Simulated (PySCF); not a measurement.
These are PySCF with PBE-D3(BJ)/def2-TZVP // B3LYP-D3(BJ)/def2-TZVP values and carry that method's errors. Gas-phase values, no solvent. 

Reference species (SMILES): `[NH2][Al][NH2]` (neutral, multiplicity 2).

The dipole moment is 0.90 D and the highest occupied spin orbital is -4.46 eV.

Changed species: `[NH2]` (radical fragment; the reference has radical fragment).

Q: Predict the effect on the dipole moment and highest occupied spin orbital.

A: the dipole moment goes up by 1.00 D, to 1.90 D; the highest occupied spin orbital falls by 2.59 eV, to -7.05 eV.
